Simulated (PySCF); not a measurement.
Gas-phase reaction: GeS + 4 O ⇌ GeO2 + SO2

Energies from PySCF, thermal terms from the rigid-rotor harmonic-oscillator model, ideal gas at 1 bar. † marks an energy on the PBE0/def2-TZVP geometry and frequencies; other levels use their own. CCSD(T) freezes the core. 6-31G* has spherical d functions here. Open shells (unrestricted): O (multiplicity 3); the rest are closed-shell singlets. Spin-orbit splitting is ignored; it lowers the true energy and changes the entropy of O. B3LYP is the form with VWN-RPA correlation. Ge: all electrons, no relativistic terms. GeO2: computed as isolated molecules; such fragments, hydroxides, amides, oligomers or adducts are transient or little studied in the gas. CCSD(T) isn't extrapolated to the basis-set limit. Warning, large T1 diagnostic: GeO2, GeS, SO2 (CCSD(T)/def2-SVP†).

| level | ΔH°(298 K), kJ |
|---|---|
| B3LYP/def2-TZVP† | -1426 |
| BLYP/def2-TZVP† | ___ |
| CCSD(T)/def2-SVP† | ___ |
| HF/6-31G* | ___ |
| PBE0/def2-SVP† | -1288 |
| ωB97M-V/def2-TZVP† | -1450 |
| ωB97X-V/def2-TZVP† | -1457 |

Problem. What belongs in the gaps?

Solution. 
- BLYP/def2-TZVP†, ΔH°(298 K), kJ: -1545
- CCSD(T)/def2-SVP†, ΔH°(298 K), kJ: -1168
- HF/6-31G*, ΔH°(298 K), kJ: -292
